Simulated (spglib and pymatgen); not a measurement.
**KAs₂HO₆: a form to analyse**

The cell below is in an arbitrary setting: basis, origin, orientation and order of atoms are not standard.

```cif
data_H4As8K4O24
_chemical_formula_sum 'As8 H4 K4 O24'
_space_group_name_H-M_alt 'P 1'
_space_group_IT_number 1
_cell_length_a 9.86277
_cell_length_b 10.79802
_cell_length_c 13.56587
_cell_angle_alpha 124.206
_cell_angle_beta 43.362
_cell_angle_gamma 90.000
loop_
_space_group_symop_operation_xyz
  'x, y, z'
loop_
_atom_site_label
_atom_site_type_symbol
_atom_site_fract_x
_atom_site_fract_y
_atom_site_fract_z
_atom_site_occupancy
As1 As 0.85635 0.72091 0.37677 1
As2 As 0.40045 0.99201 0.31857 1
As3 As 0.80355 0.04131 0.20517 1
As4 As 0.20425 0.99201 0.81857 1
As5 As 0.02795 0.04131 0.70517 1
As6 As 0.63195 0.72091 0.87677 1
As7 As 0.25945 0.77021 0.26337 1
As8 As 0.45565 0.77021 0.76337 1
H1 H 0.60075 0.44061 0.56117 1
H2 H 0.05915 0.32161 0.02077 1
H3 H 0.14115 0.32161 0.52077 1
H4 H 0.51875 0.44061 0.06117 1
K1 K 0.26815 0.27411 0.15947 1
K2 K 0.65475 0.27411 0.65947 1
K3 K 0.00515 0.48811 0.92247 1
K4 K 0.39175 0.48811 0.42247 1
O1 O 0.42015 0.71691 0.63007 1
O2 O 0.93295 0.87081 0.42027 1
O3 O 0.53895 0.91331 0.56497 1
O4 O 0.67895 0.26881 0.00057 1
O5 O 0.56155 0.71691 0.13007 1
O6 O 0.42935 0.67861 0.00357 1
O7 O 0.99345 0.25791 0.00137 1
O8 O 0.12095 0.84891 0.01697 1
O9 O 0.85455 0.08361 0.07837 1
O10 O 0.08695 0.84891 0.51697 1
O11 O 0.41425 0.50431 0.08057 1
O12 O 0.46835 0.87081 0.92027 1
O13 O 0.57295 0.91331 0.06497 1
O14 O 0.24565 0.25791 0.50137 1
O15 O 0.56175 0.26881 0.50057 1
O16 O 0.98095 0.49341 0.58137 1
O17 O 0.23055 0.08361 0.57837 1
O18 O 0.09815 0.49341 0.08137 1
O19 O 0.72695 0.89141 0.16167 1
O20 O 0.19155 0.89141 0.66167 1
O21 O 0.80535 0.67861 0.50357 1
O22 O 0.66645 0.50431 0.58057 1
O23 O 0.23975 0.04531 0.95187 1
O24 O 0.09835 0.04531 0.45187 1
```

What is the symmetry of this crystal? Give space group, standard cell and sites.

Monoclinic, point group 2/m, Pearson symbol mP40; the primitive cell holds 40 atoms. Sites, in one of the equivalent choices of origin:

Space group P2₁/c (No. 14); a = 6.2175 Å, b = 9.8628 Å, c = 9.3144 Å, α = 90.00°, β = 94.37°, γ = 90.00°

| atom | site | symmetry | x | y | z |
|---|---|---|---|---|---|
| K | 4e | 1 | 0.3930 | 0.3067 | 0.0245 |
| H | 4e | 1 | 0.5595 | 0.4590 | 0.2893 |
| As | 4e | 1 | 0.1602 | 0.6122 | 0.2460 |
| As | 4e | 1 | 0.1109 | 0.9019 | 0.0833 |
| O | 4e | 1 | 0.6123 | 0.0586 | 0.3219 |
| O | 4e | 1 | 0.7975 | 0.1880 | 0.0849 |
| O | 4e | 1 | 0.0322 | 0.9830 | 0.2582 |
| O | 4e | 1 | 0.0103 | 0.7323 | 0.1396 |
| O | 4e | 1 | 0.6232 | 0.3739 | 0.3336 |
| O | 4e | 1 | 0.1642 | 0.0707 | 0.0033 |

Coordinates from mp-1198282 of the Materials Project (computed, not measured). By spglib and pymatgen, symprec 0.01 Å.
